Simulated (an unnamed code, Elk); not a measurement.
# How far do independent atoms describe CuGe?, part 2 of 2

Structure refinements treat a crystal as free atoms side by side. For a made-up structure of CuGe (cell and positions from a PBEsol relaxation) the runs below show what the calculated density changes in F(hkl).

Elk 11.2.3 (patched build); all-electron DFT.

So far: The starting structure; Ground state and structure factors; The highest occupied states alone.

The structure was built from a prototype and need not be the compound's stable phase.

## 4. Another functional

Level of this step: DFT, PBEsol, all-electron APW+lo, Dirac cores, scalar-relativistic bands, static density, no spin (Elk).

The difference from free atoms is small, so it is set against the change that PBEsol makes.

Input file elk.in:

```
tasks
  0
  195

xctype
  22

spinpol
  .false.

rgkmax
  7.0

gmaxvr
  14.0

lmaxo
  7

lmaxapw
  8

swidth
  0.002

tshift
  .false.

ramdisk
  .false.

hmaxvr
  5.5

maxscl
  120

epspot
  1e-06

sppath
  './'

avec
  5.77417928882 -0.01327636477 0.63211614964
  0.01769351353 7.70485619997 0.00143652748
  1.91914743918 -0.00521424519 8.98477239642

atoms
  2
  'Ge.in'
  2
  0.6460219292 0.2500374449 0.7043892265   0.000000 0.000000 0.000000
  0.3539780708 0.7499625551 0.2956107735   0.000000 0.000000 0.000000
  'Cu.in'
  2
  0.0809540772 0.7500310438 0.8386004699   0.000000 0.000000 0.000000
  0.9190459228 0.2499689562 0.1613995301   0.000000 0.000000 0.000000

ngridk
  8 6 5
```

The run is started by

```
> OMP_NUM_THREADS=4 elk
```

Numbers of over 12 decimals in the logs are rounded to 6 here.

Log:

```text
┌─────────────────────────┐
│ Elk code version 11.2.3 │
└─────────────────────────┘

All units are atomic (Hartree, Bohr, etc.)

┌─────────────────────────────────────────────────┐
│ Ground-state run starting from atomic densities │
└─────────────────────────────────────────────────┘

Lattice vectors :
   5.774179289     -0.1327636477E-01  0.6321161496
  0.1769351353E-01   7.704856200      0.1436527480E-02
   1.919147439     -0.5214245190E-02   8.984772396

Reciprocal lattice vectors :
   1.114200281     -0.2514288573E-02 -0.2379946460
[...]
species : 2 (Cu)
   atom 1                    :    28.18278110     (  0.2225204251E-03)
   atom 2                    :    28.18278110     (  0.2225204251E-03)
 total in muffin-tins        :    117.0859260
 total calculated charge     :    121.9983054
 total charge                :    122.0000000
 error                       :   0.1694600018E-02

┌──────────────────────────────┐
│ Self-consistent loop stopped │
└──────────────────────────────┘

Warning : core states of species 1 leak from the muffin-tin :   0.4671520341E-03

Warning : core states of species 2 leak from the muffin-tin :   0.2225204251E-03

Wrote STATE.OUT
[key lines of the parts left out:]
total energy                :     -7502.5003091616
```

Against the first run R = 0.03 %; the largest change is -0.028 at 2 2 -1.

## 5. A coarser k-mesh

About half the k-points along each axis test the sampling.

elk.in: that of step 4 with these lines changed.

```diff
@@ -5,3 +5,3 @@
 xctype
-  22
+  20
 
@@ -60,2 +60,2 @@
 ngridk
-  8 6 5
+  4 3 2
```

The run is started by

```
> OMP_NUM_THREADS=4 elk
```

Log:

```text
┌─────────────────────────┐
│ Elk code version 11.2.3 │
└─────────────────────────┘

All units are atomic (Hartree, Bohr, etc.)

┌─────────────────────────────────────────────────┐
│ Ground-state run starting from atomic densities │
└─────────────────────────────────────────────────┘

Lattice vectors :
   5.774179289     -0.1327636477E-01  0.6321161496
  0.1769351353E-01   7.704856200      0.1436527480E-02
   1.919147439     -0.5214245190E-02   8.984772396

Reciprocal lattice vectors :
   1.114200281     -0.2514288573E-02 -0.2379946460
[...]
species : 2 (Cu)
   atom 1                    :    28.18061977     (  0.2176227635E-03)
   atom 2                    :    28.18061977     (  0.2176227635E-03)
 total in muffin-tins        :    117.0692731
 total calculated charge     :    121.9983466
 total charge                :    122.0000000
 error                       :   0.1653354672E-02

┌──────────────────────────────┐
│ Self-consistent loop stopped │
└──────────────────────────────┘

Warning : core states of species 1 leak from the muffin-tin :   0.4600231920E-03

Warning : core states of species 2 leak from the muffin-tin :   0.2176227635E-03

Wrote STATE.OUT
[key lines of the parts left out:]
total energy                :     -7508.2177581725
```

Against the first run R = 0.02 %; the largest change is -0.059 at 020.

## 6. Basis size

The basis and the expansions that go with it are enlarged, to see whether the differences are converged.

elk.in: that of step 5 with these lines changed.

```diff
@@ -11,12 +11,12 @@
 rgkmax
-  7.0
+  8.5
 
 gmaxvr
-  14.0
+  18.0
 
 lmaxo
-  7
+  9
 
 lmaxapw
-  8
+  10
 
@@ -60,2 +60,2 @@
 ngridk
-  4 3 2
+  8 6 5
```

The run is started by

```
> OMP_NUM_THREADS=4 elk
```

Log:

```text
┌─────────────────────────┐
│ Elk code version 11.2.3 │
└─────────────────────────┘

All units are atomic (Hartree, Bohr, etc.)

┌─────────────────────────────────────────────────┐
│ Ground-state run starting from atomic densities │
└─────────────────────────────────────────────────┘

Lattice vectors :
   5.774179289     -0.1327636477E-01  0.6321161496
  0.1769351353E-01   7.704856200      0.1436527480E-02
   1.919147439     -0.5214245190E-02   8.984772396

Reciprocal lattice vectors :
   1.114200281     -0.2514288573E-02 -0.2379946460
[...]
species : 2 (Cu)
   atom 1                    :    28.19052381     (  0.2181975144E-03)
   atom 2                    :    28.19052381     (  0.2181975144E-03)
 total in muffin-tins        :    117.1115138
 total calculated charge     :    121.9986042
 total charge                :    122.0000000
 error                       :   0.1395799426E-02

┌──────────────────────────────┐
│ Self-consistent loop stopped │
└──────────────────────────────┘

Warning : core states of species 1 leak from the muffin-tin :   0.4602134268E-03

Warning : core states of species 2 leak from the muffin-tin :   0.2181975144E-03

Wrote STATE.OUT
[key lines of the parts left out:]
total energy                :     -7508.2374031900
```

Against the first run R = 0.01 %; the largest change is -0.010 at 1 0 -4.

## 7. Settings against the effect

| run | R against the first run (%) | R against neutral atoms, low angle (%) |
| --- | --- | --- |
| PBE, rgkmax 7 | 0.00 | 1.24 |
| PBEsol | 0.03 | 1.27 |
| k-mesh 4×3×2 | 0.02 | 1.25 |
| rgkmax 8.5 with larger expansions | 0.01 | 1.24 |

## 8. Results

* R against neutral atoms, sin θ/λ < 0.3 Å⁻¹: 1.24 %
* R against neutral atoms, 0.3 to 0.64 Å⁻¹: 0.30 %

What this shows: Independent neutral atoms miss the calculated amplitudes by R = 1.24 % below 0.3 Å⁻¹ and 0.30 % from there to 0.64 Å⁻¹; by shells, 1.00 % below 0.15 Å⁻¹ (1 form), 1.25 % 0.15 to 0.3 (15 forms), 0.37 % 0.3 to 0.45 (36 forms), 0.26 % above 0.45 (94 forms). Bonding, aspherical density and the tables' own atoms all enter these figures, and the runs don't part them. The largest change of an amplitude is -0.95 electrons, at 020. The window's part falls from 29.8 electrons at the origin to at most 4.94 between 0.45 and 0.64 Å⁻¹, where compact states inside the window still scatter. Below 0.3 Å⁻¹ the changes that finished (PBEsol, k-mesh 4×3×2 and rgkmax 8.5 with larger expansions) move F by R = 0.03 % at most, against the 1.24 % that separates it from free atoms. These runs have no spin, though d or f shells may be open. Part of the difference isn't bonding: the tables are fits to free atoms and ions calculated by other methods than this functional. Thermal motion, anomalous dispersion and extinction are left out.

[Logs are printed without paths, hosts, clocks, repeated set-up lines and the standing remarks that a program may print on its own settings, such as how far it seeks lower states.]

[Hosts, paths, dates, database ids (printed as entryN), source tags and the programs' standing remarks are cut or masked in the printed files.]
